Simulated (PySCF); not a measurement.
Gas-phase reaction: 2 GeF₃ + 2 F₂O ⇌ 2 GeO + 5 F₂

Computed with PySCF (xtb for GFN2) and rigid-rotor harmonic-oscillator thermochemistry at 1 bar. † marks an energy on the PBE0/def2-TZVP geometry and frequencies; other levels use their own. MP2 and CCSD(T) freeze the core. 6-31G* has spherical d functions here. Open shells (unrestricted): GeF₃ (multiplicity 2); the rest are closed-shell singlets. GFN2 has no spin-polarisation term. B3LYP is the form with VWN-RPA correlation. Ge: all electrons, no relativistic terms. GeF₃: computed as isolated molecules; such fragments, hydroxides, amides, oligomers or adducts are transient or little studied in the gas. MP2 isn't extrapolated to the basis-set limit; its ΔH°(298 K) is 1364.0 kJ in def2-SVP and 1430.6 kJ in def2-TZVPP. CCSD(T) isn't extrapolated to the basis-set limit; its ΔH°(298 K) is 1297.8 kJ in def2-SVP and 1381.5 kJ in def2-TZVPP. The harmonic model lacks anharmonicity and excited electronic states, which grow with temperature; levels with a mode under 35 cm⁻¹ are left out. Warning, large T1 diagnostic: GeO (CCSD(T)/def2-SVP†).

```tsv
level	ΔE electronic, kJ	ΔH°(298 K), kJ	ΔS°(298 K), J/K	ΔG°(600 K), kJ
B3LYP/6-31G*	1352	1343	364	1126
B3LYP/def2-TZVP†	1395	1386	366	1168
CCSD(T)/def2-SVP†	1307	1298	366	1080
GFN2-xTB	1017	1011	314	825
HF/6-31G*	1578	1567	373	1344
HF/def2-TZVP†	1651	1642	366	1424
M06-2X/def2-TZVP†	1579	1570	366	1352
MP2/def2-TZVPP†	1439	1431	366	1212
r2SCAN/def2-TZVP†	1493	1485	366	1266
LDA/def2-TZVP†	1510	1501	366	1283
```
ΔH° is lowest at GFN2-xTB and highest at HF/def2-TZVP†. No reference value is set beside these.
